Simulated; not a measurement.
Unnamed-code run on Sc (P1, 4 atoms in the cell): self-consistent single point

Computed with PBEsol, PAW files made with PBE (plane waves; the unnamed code).

Input:

Input for the unnamed code:
```yaml
# Sc
crystal:
  lattice:
    - [3.29985100, 0.00000000, 0.00000000]
    - [-1.64992500, 2.85775400, 0.00000000]
    - [0.00000000, 0.00000000, 10.61729100]
  atoms:
    - { symbol: Sc, position: [-0.01107000, -0.01993300, 0.00223800] }
    - { symbol: Sc, position: [0.01735100, 0.00953800, 0.50082600] }
    - { symbol: Sc, position: [0.35749500, 0.70840100, 0.24423200] }
    - { symbol: Sc, position: [0.63622500, 0.30199500, 0.75270300] }
kpoints:
  mp_grid:
    grid: [8, 8, 2]
hamiltonian:
  xc: pbesol
  pseudopotentials:
    paw: { folder: ./paw }
    kind: paw
scf:
  occupations:
    method: cold
    width: 0.136 eV
output:
  forces: true
  eigenvalues: true
  stress: true
```

Output (repeated stretches shortened):

```
WARN basis.ecutwfc = 420 eV, the default
WARN dft: RAYON_NUM_THREADS=1 ignored (pool sized by the plan → 1); use --threads N
Pseudopotentials: kind: paw
Pseudopotential: Sc, paw, valence charge 11
Crystal: 4 atoms, lattice volume = 100.123 Å³
Basis set: ecut = 420 eV, 1979 PW (Γ), exchange–correlation on 48×48×144 points (8 copies of the dense FFT grid, shifted against one another)
Bands: 27, of which v1, the nominal top of the filled ones, is band 22 counted from 1 (21 counted from 0)
Symmetry: 1 space group operations
Space group: P1 (ITA 1), of the structure as read, at distance tolerance 4.6e-5 Å
k-points: 68 of 128 (time reversal used)
PAW frozen core: Sc, regenerated for the run's functional, and the local potential with it
Initial density: superposition of atomic densities (chi_scale 0.1, normalization cell)
Initial wavefunctions: pseudopotential atomic-orbital guess
Eigensolver: davidson
Functional: x = pbesol(κ = 0.804, μ = 0.12345679012345678), c = pbesol(β = 0.046)
SCF iter   1: F=—  HF=-8445.642221 eV  |F-HF|=—  |Δ(HF+E_count)|=         —  Δρ=2.63e-2  dr2=1.77e0  ethr=3.10e-3  ⟨swp⟩=4.9  Hψ=6680  notcnv=0
all-band conjugate gradients solve this SCF's bands
preconditioner: auto → Kerker (q_TF=auto, 2.379 Å⁻¹)
SCF iter   2: F=—  HF=-8445.396843 eV  |F-HF|=—  |Δ(HF+E_count)|=   2.45e-1  S|Δr|=    0.00e0  Δρ=1.36e-2  dr2=3.53e-1  ethr=3.10e-3  ⟨swp⟩=2.1  Hψ=2707  notcnv=0  defer=13
SCF iter   3: F=—  HF=-8445.309156 eV  |F-HF|=—  |Δ(HF+E_count)|=   8.77e-2  S|Δr|=    0.00e0  Δρ=2.93e-3  dr2=9.51e-3  ethr=8.03e-4  ⟨swp⟩=2.1  Hψ=2583  notcnv=0  defer=13
SCF iter   4: F=—  HF=-8445.308890 eV  |F-HF|=—  |Δ(HF+E_count)|=   2.66e-4  S|Δr|=    0.00e0  Δρ=6.40e-4  dr2=1.08e-3  ethr=2.16e-5  ⟨swp⟩=2.0  Hψ=2128  notcnv=0  defer=13
SCF iter   5: F=—  HF=-8445.308872 eV  |F-HF|=—  |Δ(HF+E_count)|=   1.81e-5  S|Δr|=    0.00e0  Δρ=1.88e-4  dr2=1.23e-4  ethr=2.45e-6  ⟨swp⟩=1.1  Hψ=1837  notcnv=0  defer=13
SCF iter   6: F=—  HF=-8445.308874 eV  |F-HF|=—  |Δ(HF+E_count)|=   2.30e-6  S|Δr|=    0.00e0  Δρ=4.86e-5  dr2=3.44e-6  ethr=2.81e-7  ⟨swp⟩=1.0  Hψ=1832  notcnv=0  defer=13
SCF iter   7: F=—  HF=-8445.308865 eV  |F-HF|=—  |Δ(HF+E_count)|=   8.35e-6  S|Δr|=    0.00e0  Δρ=1.20e-5  dr2=2.06e-7  ethr=7.83e-9  ⟨swp⟩=1.9  Hψ=2729  notcnv=0  defer=15
SCF iter   8: F=-8445.308865 eV  HF=-8445.308865 eV  |F-HF|=7.35e-9  |Δ(HF+E_count)|=   9.38e-9  S|Δr|=    0.00e0  Δρ=2.79e-6  dr2=1.30e-8  ethr=2.27e-10  ⟨swp⟩=7.1  Hψ=6586  notcnv=0
SCF 1 converged in 8 iterations: F = -8445.308865 eV  dr2 = 1.30e-8
SCF converged after 8 iterations
Stability not checked (fill_not_monotonic)
Free energy (F): -8445.308865 eV
Harris-Foulkes:  -8445.308865 eV  (|F-HF|=7.35e-9)
Internal energy: -8445.308585 eV  (E = F + TS)
E sigma→0 (E₀):  -8445.308772 eV
Entropy (-TS):   -0.000281 eV (-0.070 meV/atom)
Fermi energy:    8.881371 eV
--- Per-component energies (eV) ---
  E_band       = -688.831378
  E_kinetic    = 822.987860
  E_local      = -3423.590334  (includes V_loc(G=0)·N_el)
  E_nonlocal   = 577.455315
  E_hartree    = 1220.587671
  E_xc         = -336.549992
  E_vxc        = -415.262243  (∫ρ·V_xc dr)
  E_paw        = -3868.677451  (= ΣΔE_a)
  E_vpaw       = -691.594646  (= ΣTr[D̂ρ^β])
  E_aug_tail   = 0.000154  (compensation charges beyond the density's cutoff)
  E_ewald      = -3438.037908
  E_core_change = 0.516101  (= ΣΔE_core)
  E_smearing   = -0.000281  (= −TS)
  E_closure    = -0.000000  (closes the sum)
  Σ components = -8445.308865   (vs F -8445.308865, Δ=0.00e0)
--- Forces (eV/Å), atoms counted from 1 ---
  atom   1  Sc    -0.02178352     0.09364880    -0.16506482
  atom   2  Sc    -0.07609255    -0.00991329    -0.07734624
  atom   3  Sc     0.01115638    -0.15189898     0.28760216
  atom   4  Sc     0.08672017     0.06816385    -0.04519515
  max |Σ_I F_I| component: 4.04e-6 eV/Å
--- Stress (GPa, compression-positive) ---
       -2.489262       0.088991       0.011467
        0.088991      -3.205599      -0.052740
        0.011467      -0.052740      -3.439782
  P = ⅓ Tr σ = -3.0449 GPa (-30.449 kbar)
  The stress holds the Pulay correction. Without it, at fixed plane waves, as pw.x and ABINIT print it: P = -3.0471 GPa
--- Band table (eV; the first three rows and the last of 68) ---
  k-point 0: bands = ["-40.4093", "-40.3650", "-40.3441", "-40.2624", "-19.2795", "-19.1032", "-19.0671", "-18.9782", "-18.9708", "-18.9255", "-18.9243", "-18.9090", "-18.9008", "-18.8532", "-18.8408", "-18.8372", "3.7470", "5.1928", "5.2230", [...]
  k-point 1: bands = ["-40.4088", "-40.3670", "-40.3424", "-40.2626", "-19.2375", "-19.2074", "-18.9804", "-18.9779", "-18.9707", "-18.9287", "-18.9251", "-18.9060", "-18.9012", "-18.8765", "-18.8409", "-18.8375", "4.1239", "4.1559", "6.5174", [...]
  k-point 2: bands = ["-40.4034", "-40.3601", "-40.3388", "-40.2580", "-19.2629", "-19.1071", "-19.0736", "-19.0066", "-18.9886", "-18.9602", "-18.9379", "-18.9345", "-18.9189", "-18.8770", "-18.8555", "-18.8453", "4.0851", "5.4885", "5.5161", [...]
  k-point 67: bands = ["-40.3675", "-40.3324", "-40.3064", "-40.2338", "-19.2723", "-19.2312", "-19.2186", "-19.1871", "-19.0723", "-19.0415", "-19.0134", "-18.9986", "-18.9912", "-18.9643", "-18.9030", "-18.8937", "7.3007", "7.3504", "7.5418", [...]
```

The run converged in 8 iterations.

The starting cell was generated: these elements placed on a structure prototype, without a prior relaxation; it need not be a known phase or ordering of this composition. Its atoms were displaced at random from the sites of space group no. 194. With a pressure of about -3 GPa the cell is away from its equilibrium volume at this level. The unnamed code's pressure includes its estimate of the finite-basis (Pulay) stress.
